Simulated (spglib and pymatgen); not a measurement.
```
Sm(BOs)4
1.0
    7.59442     0.00000     0.00000
    0.00000     7.59442     0.00000
    0.00000     0.00000     4.01884
Sm B Os
2 8 8
Cartesian
  0.00000   0.00000   0.00000
  3.79721   3.79721   2.00942
  5.05021   5.94567   0.45063
  5.44596   1.25300   2.46005
  2.54421   1.64875   0.45063
  2.14846   6.34142   2.46005
  6.34142   5.44596   1.55879
  5.94567   2.54421   3.56821
  1.25300   2.14846   1.55879
  1.64875   5.05021   3.56821
  1.10901   2.98392   3.56447
  0.81329   4.90622   1.55505
  6.48541   4.61050   3.56447
  6.78113   2.68820   1.55505
  2.68820   0.81329   2.46379
  2.98392   6.48541   0.45437
  4.90622   6.78113   2.46379
  4.61050   1.10901   0.45437
```

**Question.** Give the reciprocal lattice vectors (with 2π) and the volume of the Brillouin zone.

**Answer.** rows in 1/Å:
```
0.8273  0.0000  0.0000
0.0000  0.8273  0.0000
0.0000  0.0000  1.5634
```

Zone volume 1.070 Å⁻³.

**Question.** Reduce the Γ-centred 6×6×12 Monkhorst–Pack mesh by symmetry and time reversal: how many points are left?

**Answer.** 77 of 432.

The structure is the DFT-relaxed one (GGA, GGA+U or r2SCAN) of Materials Project entry mp-1189226. Worked out with spglib and pymatgen to 0.01 Å.
